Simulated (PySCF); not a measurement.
Gas-phase reaction: BH3 + C2H5 + CH ⇌ B(CH3)3

Computed with PySCF and rigid-rotor harmonic-oscillator thermochemistry at 1 bar. S°(298 K) at PBE0/def2-TZVP differs from the NASA 1993 table for C2H5 (+9 J/mol/K); whether the harmonic model or the table's entry is off was not settled. † marks an energy on the PBE0/def2-TZVP geometry and frequencies; other levels use their own. Open shells (unrestricted): C2H5 (multiplicity 2), CH (multiplicity 2, electronic degeneracy 4); the rest are closed-shell singlets. Spin-orbit splitting is ignored; it lowers the true energy and changes the entropy of CH. B3LYP is the form with VWN-RPA correlation. Methyl groups turn as free rotors in B(CH3)3. The harmonic model lacks anharmonicity and excited electronic states, which grow with temperature; levels with a mode under 35 cm⁻¹ are left out. Internal rotation in C2H5 is treated as a harmonic vibration of one conformer, which makes the entropy rough. Warning, spin contamination: CH (B3LYP/def2-TZVP†, BLYP/def2-TZVP†, M06-2X/def2-TZVP†, PBE/def2-SVP, PBE/def2-TZVP†, PBE0/def2-SVP†).

ΔH° and ΔS° at 298 K: B3LYP/def2-TZVP† -897 kJ, -310 J/K; BLYP/def2-TZVP† -883 kJ, -310 J/K; M06-2X/def2-TZVP† -936 kJ, -310 J/K; PBE/def2-SVP -986 kJ, -310 J/K; PBE/def2-TZVP† -960 kJ, -310 J/K; PBE0/def2-SVP† -974 kJ, -310 J/K.

Q: With the heat capacities included, give log10 K (1 bar) at 600, 1000, 1200, 2000, 2500 K from B3LYP/def2-TZVP†, BLYP/def2-TZVP†, M06-2X/def2-TZVP†, PBE/def2-SVP, PBE/def2-TZVP†, PBE0/def2-SVP†.

A: 
| T (K) | B3LYP/def2-TZVP† | BLYP/def2-TZVP† | M06-2X/def2-TZVP† | PBE/def2-SVP | PBE/def2-TZVP† | PBE0/def2-SVP† |
|---|---|---|---|---|---|---|
| 600 | 61.7 | 60.5 | 65.1 | 69.5 | 67.2 | 68.4 |
| 1000 | 30.3 | 29.6 | 32.3 | 35.0 | 33.6 | 34.3 |
| 1200 | 22.4 | 21.8 | 24.1 | 26.3 | 25.2 | 25.8 |
| 2000 | 6.8 | 6.4 | 7.8 | 9.2 | 8.4 | 8.8 |
| 2500 | 2.1 | 1.9 | 3.0 | 4.1 | 3.5 | 3.8 |
